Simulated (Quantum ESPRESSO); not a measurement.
# BP (F-43m): a worked LO-TO splitting

Wanted: the LO mode of BP (F-43m) from the TO mode and the field response.

Calculated with Quantum ESPRESSO 7.5; DFT LDA, scalar-relativistic, plane waves, JTH PAW pseudopotentials.

### Step 1. Set-up

Symmetry: F-43m, No. 216, cubic system. The conventional cell has a = 4.490 Å, b = 4.490 Å, c = 4.490 Å, α = 90.00°, β = 90.00°, γ = 90.00°. Nearest to B lie 4 P at 1.94 Å. Nearest to P lie 4 B at 1.94 Å. Farther neighbours are not listed.

This is the cell after its relaxation at this level of theory, not the database cell from which that began.

### Step 2. What the response run gave

A linear-response run on the relaxed cell, with the response to an electric field; only its zone-centre results are used. Cutoff 50 Ry, k mesh 12×12×12.

Log:

```text
[banners, grids, parts of the stress and lines that vanish by symmetry left out]
Program PHONON v.7.5
     Reading xml data from directory:

[...]
Exchange-correlation= PW
                           (   1   4   0   0   0   0   0)
[...]
kinetic-energy cut-off    =      50.0000  Ry
     charge density cut-off    =     400.0000  Ry
     convergence threshold     =      1.0E-18
[...]
Exchange-correlation= PW
                           (   1   4   0   0   0   0   0)
[...]
q = (   0.0000000   0.0000000   0.0000000 )
     25 Sym.Ops. (with q -> -q+G )
     G cutoff =  729.3136  (  20539 G-vectors)     FFT grid: ( 40, 40, 40)
     G cutoff =  364.6568  (   7391 G-vectors)  smooth grid: ( 27, 27, 27)
     number of k points=    72
[...]
Mode symmetry, T_d (-43m)  point group:
[...]
Dielectric constant
[...]
End of electric fields calculation
          Dielectric constant in cartesian axis
          (       9.214444716      -0.000000000       0.000000000 )
          (      -0.000000000       9.214444716       0.000000000 )
          (       0.000000000      -0.000000000       9.214444716 )
          Effective charges (d Force / dE) in cartesian axis without acoustic sum rule applied (asr)
           atom    1  B     Mean Z*:       -0.63325
      Ex  (       -0.63325       -0.00000       -0.00000 )
      Ey  (        0.00000       -0.63325        0.00000 )
      Ez  (       -0.00000        0.00000       -0.63325 )
           atom    2  P     Mean Z*:        0.62948
      Ex  (        0.62948        0.00000       -0.00000 )
      Ey  (        0.00000        0.62948       -0.00000 )
      Ez  (       -0.00000       -0.00000        0.62948 )
          Effective charges Sum: Mean:       -0.00377
[...]
Effective charges (d Force / dE) in cartesian axis with asr applied:
           atom    1  B     Mean Z*:       -0.63136
[...]
atom    2  P     Mean Z*:        0.63136
[...]
Representation #   1 modes #   1   2   3
[...]
End of self-consistent calculation
     Convergence has been achieved
     Representation #   2 modes #   4   5   6
[...]
End of self-consistent calculation
     Convergence has been achieved
[...]
Dielectric constant in cartesian axis
          (       9.214444716      -0.000000000       0.000000000 )
          (      -0.000000000       9.214444716       0.000000000 )
          (       0.000000000      -0.000000000       9.214444716 )
          Effective charges (d Force / dE) in cartesian axis without acoustic sum rule applied (asr)
           atom    1  B     Mean Z*:       -0.63325
      Ex  (       -0.63325       -0.00000       -0.00000 )
      Ey  (        0.00000       -0.63325        0.00000 )
      Ez  (       -0.00000        0.00000       -0.63325 )
           atom    2  P     Mean Z*:        0.62948
      Ex  (        0.62948        0.00000       -0.00000 )
      Ey  (        0.00000        0.62948       -0.00000 )
      Ez  (       -0.00000       -0.00000        0.62948 )
          Effective charges Sum: Mean:       -0.00377
[...]
Effective charges (d Force / dE) in cartesian axis with asr applied:
           atom    1  B     Mean Z*:       -0.63136
[...]
atom    2  P     Mean Z*:        0.63136
[...]
q = (    0.000000000   0.000000000   0.000000000 )
[...]
freq (    1) =      -0.009832 [THz] =      -0.327967 [cm-1]
     freq (    2) =      -0.009832 [THz] =      -0.327967 [cm-1]
     freq (    3) =      -0.009832 [THz] =      -0.327967 [cm-1]
     freq (    4) =      24.623975 [THz] =     821.367384 [cm-1]
     freq (    5) =      24.623975 [THz] =     821.367384 [cm-1]
     freq (    6) =      24.623975 [THz] =     821.367384 [cm-1]
[...]
Mode symmetry, T_d (-43m)  point group:
     freq (   1-   3) =         -0.3  [cm-1]   --> T_2  G_15 P_4   I+R
     freq (   4-   6) =        821.4  [cm-1]   --> T_2  G_15 P_4   I+R

   JOB DONE.
```

| quantity | value |
| --- | --- |
| cell volume Ω (Å³) | 22.624 |
| mass of B (u) | 10.810 |
| mass of P (u) | 30.974 |
| Born charge of B, raw (e) | -0.633 |
| Born charge of P, raw (e) | 0.629 |
| ε∞ | 9.214 |
| ω(TO) after the sum rule (cm⁻¹) | 821.4 |

### Step 3. The calculation

The charges must sum to zero over the cell; taking off their mean, -0.002 e, leaves Z* = -0.631 e on B. In the polar mode B moves against P, so the reduced mass is μ = 10.81 × 30.97 / 41.78 = 8.013 u.

A longitudinal wave builds up a field that adds to the restoring force: ω(LO)² = ω(TO)² + 4π Z*² / (μ Ω ε∞), in Hartree atomic units. With μ = 14607 electron masses and Ω = 152.67 bohr³ the second term is 2.4375e-07 Ha², or 11741 cm⁻² (1 Ha = 219474.6 cm⁻¹).

So ω(LO) = √(674649 + 11741) = 828.5 cm⁻¹, and by the Lyddane-Sachs-Teller relation ε₀ = ε∞ (ω(LO)/ω(TO))² = 9.37.

### Step 4. Check against the program

The analysis program adds the same non-analytic term to the full matrix, here for q along (1 0 0).

Log:

```text
[banner, memory and clock lines left out]
Program DYNMAT v.7.5

     Reading Dynamical Matrix from file g.dyn
     ...Force constants read
     ...epsilon and Z* read

     Polarizability (A^3 units)
     multiply by 0.267512 for Clausius-Mossotti correction
        14.788797   -0.000000    0.000000
        -0.000000   14.788797   -0.000000
         0.000000    0.000000   14.788797

     IR activities are in (D/A)^2/amu units

# mode   [cm-1]    [THz]      IR
    1      0.00    0.0000    0.0000
    2      0.00    0.0000    0.0000
    3      0.00    0.0000    0.0000
    4    821.37   24.6240    1.1477
    5    821.37   24.6240    1.1477
    6    828.48   24.8373    1.1477
```

ε₀ comes from the program's run without a direction of q.

| quantity | by hand | program |
| --- | --- | --- |
| ω(LO) (cm⁻¹) | 828.5 | 828.5 |
| ε₀ | 9.37 | 9.37 |

### Step 5. Summary of results

```json
{"TO mode": "821.4 cm⁻¹", "LO mode": "828.5 cm⁻¹", "static dielectric constant": "9.375"}
```

What this shows: The LO mode of BP (F-43m) lies at 828 cm⁻¹, 7 cm⁻¹ above the TO mode; the formula meets the program within 0.1 cm⁻¹, as it must for a cubic crystal with one polar mode. ω(LO)² − ω(TO)² goes with Z*²/ε∞: an error of 5 % in ε∞ would move the LO mode by 0.3 cm⁻¹, and semilocal functionals tend to overestimate ε∞. These are harmonic values at zero temperature, at the volume of this functional, for the structure held cubic; stability elsewhere in the zone is no part of this calculation.

Wall times in the study that this comes from, which may hold more runs than are used here (LDA, BP, 2 atoms), on shared hosts:

| program | run | k-mesh | cutoff | hardware | runs | wall time |
| --- | --- | --- | --- | --- | --- | --- |
| Quantum ESPRESSO's pw.x | SCF | 6×6×6 | 50 Ry | 4 MPI ranks of Arm Neoverse V1 | 1 | 1.6 s |
| Quantum ESPRESSO's pw.x | cell relaxation | 10×10×10 | 60 Ry | 4 MPI ranks of Arm Neoverse V1 | 1 | 9.7 s |
| Quantum ESPRESSO's pw.x | SCF | 12×12×12 | 50 Ry | 4 MPI ranks of Arm Neoverse V1 | 1 | 3.4 s |
| Quantum ESPRESSO's ph.x | phonons by linear response | 12×12×12 | 50 Ry | 4 MPI ranks of Arm Neoverse V1 | 1 | 34 s |
| Quantum ESPRESSO's dynmat.x | zone-centre modes, IR and Raman | 12×12×12 | 50 Ry | 1 thread of Arm Neoverse V1 | 2 | 0.45 s each |

Each time is that of one step. Some steps read the files of earlier runs, which need not all be listed here.

[Host names and launcher messages were left out of these logs when they were recorded.]

[Logs are printed without paths, hosts, clocks, repeated set-up lines and the standing remarks that a program may print on its own settings, such as how far it seeks lower states.]

[Hosts, paths, dates, database ids (printed as entryN), source tags and the programs' standing remarks are cut or masked in the printed files.]
